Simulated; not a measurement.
Variants of one calculation on GaP (F-43m, 2 atoms in the cell)

```yaml
crystal:
  lattice:
    - [0.00000, 2.72581, 2.72581]
    - [2.72581, 0.00000, 2.72581]
    - [2.72581, 2.72581, 0.00000]
  atoms:
    - { symbol: Ga, position: [0.00000, 0.00000, 0.00000] }
    - { symbol: P, position: [0.25000, 0.25000, 0.25000] }
```

Base run A: PBE0, default PAW files made with PBE, self-consistent single point.

Its settings: basis.ecutwfc = 30.9 Ry; kpoints.mp_grid.grid = 8 8 8; hamiltonian.xc = pbe0; hamiltonian.pseudopotentials = {kind: paw} (the program's default PAW files); scf.occupations.method = gaussian; scf.occupations.width = 0.0007 Ry.

The starting cell comes from a database of computed structures (which also holds hypothetical and non-ambient phases and stackings), without a prior relaxation at this level. The program's pressure includes its estimate of the finite-basis (Pulay) stress.

ΔF is the free energy per atom less that of run A. A dash stands where there is no value to compare (another energy zero or no entropy term, no result, no spin, no clean gap, or a mesh too coarse for one). Absolute energies have different zeros for different potentials, functionals, Hubbard and dispersion terms and are not compared across them.

```json
[
 {"run": "A", "change": "base", "ΔF (meV/atom)": "0.00", "pressure (GPa)": "0.41", "gap on the mesh (eV)": "2.947", "rough core time (s)": "100"},
 {"run": "B", "change": "hamiltonian.xc: pbe0 → pbesol [PBEsol]", "ΔF (meV/atom)": "–", "pressure (GPa)": "-0.61", "gap on the mesh (eV)": "1.516", "rough core time (s)": "3"},
 {"run": "C", "change": "hamiltonian.xc: pbe0 → hse06 [HSE06]", "ΔF (meV/atom)": "–", "pressure (GPa)": "0.65", "gap on the mesh (eV)": "2.289", "rough core time (s)": "100"},
 {"run": "D", "change": "scf.convergence.dr2_threshold: default (1e-07 eV) → 1e-05 eV", "ΔF (meV/atom)": "0.00", "pressure (GPa)": "0.41", "gap on the mesh (eV)": "2.947", "rough core time (s)": "100"},
 {"run": "E", "change": "scf.mixing.algorithm: default (the program chose MSR1) → anderson; scf.mixing.beta: default → 0.02", "ΔF (meV/atom)": "0.00", "pressure (GPa)": "0.41", "gap on the mesh (eV)": "2.947", "rough core time (s)": "100"},
 {"run": "F", "change": "scf.mixing.preconditioner: default (the program chose none) → ldos", "ΔF (meV/atom)": "0.00", "pressure (GPa)": "0.41", "gap on the mesh (eV)": "2.947", "rough core time (s)": "100"}
]
```

Run B against A: The pressure goes from 0.41 to -0.61 GPa and the gap on the mesh goes from 2.947 to 1.516 eV.

Run C against A: The pressure goes from 0.41 to 0.65 GPa and the gap on the mesh goes from 2.947 to 2.289 eV.

Run D against A: The free energy hardly moves (within 1 meV/atom), the pressure stays at 0.41 GPa and the gap on the mesh stays at 2.947 eV.

Keys are those of the program.
